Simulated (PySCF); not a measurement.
Gas-phase reaction: TiCl4 + NH + H2 = TiCl4.NH3

Computed with PySCF (xtb for GFN2) and rigid-rotor harmonic-oscillator thermochemistry at 1 bar. † marks an energy on the PBE0/def2-TZVP geometry and frequencies; other levels use their own. MP2 and CCSD(T) freeze the core. Open shells (unrestricted): NH (multiplicity 3); the rest are closed-shell singlets. GFN2 has no spin-polarisation term. Adducts (TiCl4.NH3) have no counterpoise correction, and HF, PBE, BLYP, B3LYP and PBE0 lack dispersion. TiCl4.NH3: computed as isolated molecules; such fragments, hydroxides, amides, oligomers or adducts are transient or little studied in the gas. MP2 isn't extrapolated to the basis-set limit. CCSD(T) isn't extrapolated to the basis-set limit. Warning, large T1 diagnostic: TiCl4, TiCl4.NH3 (CCSD(T)/def2-SVP†).

PBE/def2-TZVP† gives ΔH°(298 K) = -465 kJ.

What do CCSD(T)/def2-SVP†, MP2/def2-SVP†, GFN2-xTB give?

CCSD(T)/def2-SVP†: -449 kJ; MP2/def2-SVP†: -471 kJ; GFN2-xTB: -719 kJ. For scale, ΔH°(298 K) is -465 kJ at this level, -470 kJ at ωB97M-V/def2-TZVP†, and runs from -719 to -283 kJ over the 19 levels computed.
